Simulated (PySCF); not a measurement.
C2H3ClO2Si, SMILES C1O[SiH](OC=1)Cl.

Geometry: B3LYP-D3(BJ)/def2-SVP. The structure was generated by enumeration, and PubChem lists no compound with its InChIKey, so it may never have been made.

Two levels are set side by side: PBE/def2-TZVP (PySCF) and PBE0/def2-TZVP (PySCF). Same geometry, gas phase. Differences are taken from unrounded values.

```tsv
quantity	PBE0
orbital gap (eV)	6.71
highest occupied level (eV)	-6.57
lowest empty level (eV)	0.14
dipole moment (D)	1.09
mean polarisability (bohr³)	59.2
```

**Question.** What does PBE give, and how far is it from PBE0? (An estimate is asked for; the answer gives what the named calculation found.)

**Answer.** 
| quantity | PBE | PBE minus PBE0 |
|---|---|---|
| orbital gap (eV) | 4.59 | -2.12 |
| highest occupied level (eV) | -5.38 | 1.19 |
| lowest empty level (eV) | -0.79 | -0.93 |
| dipole moment (D) | 0.99 | -0.10 |
| mean polarisability (bohr³) | 61.6 | 2.4 |

Without exact exchange PBE keeps part of each electron's self-repulsion, which lifts occupied levels and narrows the gap. PBE's more diffuse valence density responds more strongly to a field. Differences between two approximate levels are no errors against the true value.

Rough cost on one machine, each run with all the roots and properties that it gave: PBE0 against PBE within a factor of 2.
